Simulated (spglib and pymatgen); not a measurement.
Space group Ibam (No. 72); a = 10.0539 Å, b = 11.7078 Å, c = 6.1398 Å, α = β = γ = 90.00°

| atom | site | symmetry | x | y | z |
|---|---|---|---|---|---|
| Pr | 8j | ..m | 0.2665 | 0.1277 | 0.0000 |
| Si | 4b | 222 | 0.0000 | 0.5000 | 0.2500 |
| Si | 8g | .2. | 0.0000 | 0.2291 | 0.2500 |
| Si | 8j | ..m | 0.3508 | 0.3855 | 0.0000 |
| Pt | 4a | 222 | 0.0000 | 0.0000 | 0.2500 |
| Pt | 8j | ..m | 0.1096 | 0.3636 | 0.0000 |

**Question.** List the spots of the zero-order Laue zone for the beam along [210].

**Answer.** one of each Friedel pair, out to 0.65 1/Å (kinematic intensities, thin crystal, no double diffraction; above 0.5 % of the strongest):

```tsv
hkl	g (1/Å)	d (Å)	I (%)
002	0.326	3.070	48
2 -4 0	0.395	2.529	79
3 -6 1	0.615	1.626	35
3 -6 -1	0.615	1.626	35
004	0.651	1.535	100
```

The structure is the DFT-relaxed one (GGA, GGA+U or r2SCAN) of Materials Project entry mp-1106159. (spglib and pymatgen; tolerance 0.01 Å.)
